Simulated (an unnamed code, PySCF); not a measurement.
Gas-phase reaction in SMILES: [C]=C + 3 [H][H] (H2) -> 2 C (CH4)
Geometries: B3LYP-D3(BJ)/def2-TZVP minima from the unnamed code. Unstable Hartree-Fock reference: [C]=C.

Wanted: energy of full hydrogenation (enthalpy at 298 K, with B3LYP-D3(BJ) rigid-rotor harmonic-oscillator terms from PySCF), in eV. Cores are frozen in the correlated levels unless marked. Spin-orbit coupling is left out. No relativistic terms. CBS marks a two-point X^-3 extrapolation of the correlation energy; Hartree-Fock from the larger set.

| level | program | energy of full hydrogenation (eV) |
|---|---|---|
| revPBE/def2-TZVPD | unnamed code | -5.66 |
| M06-L-D4/def2-TZVPD | PySCF + dftd4 | ___ |
| B97M-V/def2-TZVPD | unnamed code | ___ |
| PBE0-D4/def2-TZVPD | unnamed code + dftd4 | ___ |
| M06-2X/def2-TZVPD | PySCF | -5.81 |
| MN15-D3(BJ)/def2-TZVPD | PySCF + dftd3 | -5.70 |
| CAM-B3LYP-D3(BJ)/def2-TZVPD | unnamed code + dftd3 | -5.98 |
| SCS-MP2/def2-TZVPP | unnamed code | -5.90 |
| CCSD/cc-pVDZ | unnamed code | -5.81 |
| CCSD(T)/CBS(def2-TZVPPD,def2-QZVPPD) | unnamed code | ___ |

Problem. Some entries are withheld; supply them.

Solution. 
- M06-L-D4/def2-TZVPD, energy of full hydrogenation (eV): -6.29
- B97M-V/def2-TZVPD, energy of full hydrogenation (eV): -5.94
- PBE0-D4/def2-TZVPD, energy of full hydrogenation (eV): -6.23
- CCSD(T)/CBS(def2-TZVPPD,def2-QZVPPD), energy of full hydrogenation (eV): -5.83
